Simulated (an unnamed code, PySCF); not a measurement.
Here is a job for the unnamed code.
Input for the unnamed code:
```yaml
crystal:
  periodic: [false, false, false]
  atoms:
    - {symbol: Si, position_ang: [0.00263397, -1.21615354, 0.04590132]}
    - {symbol: I, position_ang: [2.00783398, 0.20206692, -0.01564962]}
    - {symbol: I, position_ang: [-2.00869176, 0.19398498, 0.00070142]}
    - {symbol: H, position_ang: [0.00918848, -1.93604203, 1.30014916]}
    - {symbol: H, position_ang: [-0.00060186, -2.02855865, -1.15051312]}
basis:
  gaussian:
    orbitals: def2-SVPD
hamiltonian:
  xc: cam_b3lyp
accuracy: high
```

Problem. Write the same job for PySCF.

Solution. One answer among several that fit: 
```python
from pyscf import gto, scf, dft

mol = gto.M(
    atom='''
Si    0.00263397   -1.21615354    0.04590132
I     2.00783398    0.20206692   -0.01564962
I    -2.00869176    0.19398498    0.00070142
H     0.00918848   -1.93604203    1.30014916
H    -0.00060186   -2.02855865   -1.15051312
''',
    basis='def2-svpd',
    ecp={'I': 'def2-svpd'},
    verbose=4,
)

mf = dft.RKS(mol)
mf.xc = 'camb3lyp'
mf.grids.atom_grid = (99, 590)
mf.grids.prune = None
mf.kernel()
```

Both were run: the unnamed code gave -886.081049 Eh and PySCF -886.081049 Eh, 0.000 mEh apart.
